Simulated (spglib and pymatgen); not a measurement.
## Rb₂Te₂Pt in Immm

```cif
data_Pt2Rb4Te4
_chemical_formula_sum 'Rb4 Te4 Pt2'
_space_group_name_H-M_alt 'Immm'
_space_group_IT_number 71
_space_group_name_Hall '-I 2 2'
_cell_length_a 4.02151
_cell_length_b 8.20428
_cell_length_c 10.75223
_cell_angle_alpha 90.000
_cell_angle_beta 90.000
_cell_angle_gamma 90.000
loop_
_atom_site_label
_atom_site_type_symbol
_atom_site_symmetry_multiplicity
_atom_site_Wyckoff_symbol
_atom_site_fract_x
_atom_site_fract_y
_atom_site_fract_z
_atom_site_occupancy
Rb1 Rb 4 j 0.00000 0.50000 0.20150 1
Te1 Te 4 h 0.50000 0.21235 0.00000 1
Pt1 Pt 2 a 0.00000 0.00000 0.00000 1
```

**Question.** How many optical modes are there at Γ, of which symmetry, and which show in IR and Raman spectra?

**Answer.** Point group mmm, 5 atoms in the primitive cell, 15 modes. Γ = 2Ag + B1g + B2g + 2B3g + 3B1u + 3B2u + 3B3u. Acoustic: B1u + B2u + B3u. IR active: 2B1u + 2B2u + 2B3u. Raman active: 2Ag + B1g + B2g + 2B3g. Silent: none. (Labels as in phonopy's character tables, standard setting.)

**Question.** State what symmetry allows for the dielectric, piezoelectric and elastic tensors.

**Answer.** Point group: mmm
Centre of inversion: yes
Chiral (Sohncke) group: no
Spontaneous polarisation: forbidden
Dielectric tensor: 3 independent; non-zero ε11, ε22, ε33
Piezoelectric tensor: all zero
Elastic tensor: 9 independent; non-zero C11, C12, C13, C22, C23, C33, C44, C55, C66

(Cartesian frame: a along x, b in the xy plane; Voigt indices.)

Structure: Materials Project mp-1070498, relaxed with DFT. By spglib and pymatgen, symprec 0.01 Å.
